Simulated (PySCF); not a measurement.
Gas-phase reaction: 2 GeH₂ + C₄H₁₀ (n-butane) ⇌ 2 CH₃GeH₃ + 2 CH

Computed with PySCF (xtb for GFN2) and rigid-rotor harmonic-oscillator thermochemistry at 1 bar. † marks an energy on the PBE0/def2-TZVP geometry and frequencies; other levels use their own. 6-31G* has spherical d functions here. Open shells (unrestricted): CH (multiplicity 2); the rest are closed-shell singlets. GFN2 has no spin-polarisation term. Spin-orbit splitting is ignored; it lowers the true energy and changes the entropy of CH. B3LYP is the form with VWN-RPA correlation. Ge: all electrons, no relativistic terms. GeH₂: computed as isolated molecules; such fragments, hydroxides, amides, oligomers or adducts are transient or little studied in the gas. Warning, spin contamination: CH (PBE0/def2-TZVP, r2SCAN/def2-TZVP†).

r2SCAN/def2-TZVP† gives ΔH°(298 K) = 875 kJ.

What do B3LYP/6-31G*, GFN2-xTB, PBE0/def2-TZVP give?

B3LYP/6-31G*: 941 kJ; GFN2-xTB: 1345 kJ; PBE0/def2-TZVP: 912 kJ. For scale, ΔH°(298 K) is 875 kJ at this level, 901 kJ at ωB97M-V/def2-TZVP†, and runs from 875 to 1345 kJ over the 13 levels computed.
